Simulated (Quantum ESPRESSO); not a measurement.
Field gradients of Rb2NaSbF6 from PBE PAW (JTH datasets; density from pw.x of a modified build of Quantum ESPRESSO, gradients reconstructed from it by a script), 30 Ha, k-mesh 5×5×5 through Γ:

```
CELL_PARAMETERS angstrom
      0.00000     4.53181     4.53181
      4.53181     0.00000     4.53181
      4.53181     4.53181     0.00000
ATOMIC_POSITIONS crystal
  Rb 0.75000 0.75000 0.75000
  Rb 0.25000 0.25000 0.25000
  Na 0.50000 0.50000 0.50000
  Sb 0.00000 0.00000 0.00000
  F  0.75630 0.24370 0.24370
  F  0.24370 0.75630 0.75630
  F  0.24370 0.75630 0.24370
  F  0.75630 0.24370 0.75630
  F  0.24370 0.24370 0.75630
  F  0.75630 0.75630 0.24370
```
Geometry: a computed entry of the Materials Project; it was not checked against measured cells. It is Rb2NaSbF6 in Fm-3m; whether this form has been observed was not checked. Stability against distortions was not tested.

Vzz is the sum of three terms, each taken along its main axis: the smooth valence density, the ions (nucleus and frozen core) with the augmentation charges of all other spheres, and the all-electron minus smooth density in the atom's own sphere. The split hangs on the datasets.  Cores are frozen. Against all-electron runs on small test molecules, this scheme's |Vzz| missed by −6 to +4 % (−29 % in KF) on F.

```json
[
 {"site": "F (atoms 5, 6, 7, 8, 9, 10)", "smooth valence density": "-0.115", "ions and other spheres": "0.218", "own sphere": "?", "Vzz (a.u.)": "?"}
]
```

Complete the blanks.


- F (atoms 5, 6, 7, 8, 9, 10), own sphere: 0.436
- F (atoms 5, 6, 7, 8, 9, 10), Vzz (a.u.): 0.540
